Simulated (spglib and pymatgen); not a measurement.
## Zn3TeP2Pb3O14 in P321

Space group P321 (No. 150); a = 8.3876 Å, b = 8.3876 Å, c = 5.1779 Å, α = 90.00°, β = 90.00°, γ = 120.00°

| atom | site | symmetry | x | y | z |
|---|---|---|---|---|---|
| Zn | 3f | .2. | 0.2507 | 0.2507 | 0.5000 |
| Te | 1a | 32. | 0.0000 | 0.0000 | 0.0000 |
| P | 2d | 3.. | 0.3333 | 0.6667 | 0.4519 |
| Pb | 3e | .2. | 0.0000 | 0.4063 | 0.0000 |
| O | 6g | 1 | 0.2168 | 0.0923 | 0.2121 |
| O | 2d | 3.. | 0.6667 | 0.3333 | 0.2548 |
| O | 6g | 1 | 0.2743 | 0.4744 | 0.3372 |

In the conventional cell, repeated periodically, the Zn atom at (0.2507, 0.2507, 0.5000) of the first cell is removed; no atom relaxes.

Problem. What space group results, and how do the sites split?

Solution. Monoclinic, point group 2 (order 2, from 6), Pearson symbol mS44. Geometry alone; nothing is said of energy. Sites in one of the equivalent settings:

Space group C2 (No. 5); a = 14.528 Å, b = 8.388 Å, c = 5.178 Å, α = 90.00°, β = 90.00°, γ = 90.00°

```json
[
 {"atom": "Zn", "site": "4c", "symmetry": "1", "x": "0.3747", "y": "0.3747", "z": "0.5000"},
 {"atom": "Te", "site": "2a", "symmetry": "2", "x": "0.0000", "y": "0.0000", "z": "0.0000"},
 {"atom": "P", "site": "4c", "symmetry": "1", "x": "0.3333", "y": "0.0000", "z": "0.4519"},
 {"atom": "Pb", "site": "4c", "symmetry": "1", "x": "0.2032", "y": "0.2032", "z": "0.0000"},
 {"atom": "Pb", "site": "2a", "symmetry": "2", "x": "0.0000", "y": "0.5937", "z": "0.0000"},
 {"atom": "O", "site": "4c", "symmetry": "1", "x": "0.0623", "y": "0.1546", "z": "0.2121"},
 {"atom": "O", "site": "4c", "symmetry": "1", "x": "0.1084", "y": "0.0161", "z": "0.7879"},
 {"atom": "O", "site": "4c", "symmetry": "1", "x": "0.0462", "y": "0.8293", "z": "0.2121"},
 {"atom": "O", "site": "4c", "symmetry": "1", "x": "0.1667", "y": "0.5000", "z": "0.2548"},
 {"atom": "O", "site": "4c", "symmetry": "1", "x": "0.2628", "y": "0.4629", "z": "0.6628"},
 {"atom": "O", "site": "4c", "symmetry": "1", "x": "0.1001", "y": "0.3743", "z": "0.6628"},
 {"atom": "O", "site": "4c", "symmetry": "1", "x": "0.3629", "y": "0.1627", "z": "0.3372"}
]
```

Coordinates from mp-1190498 of the Materials Project (computed, not measured). Analysis: spglib and pymatgen, 0.01 Å.
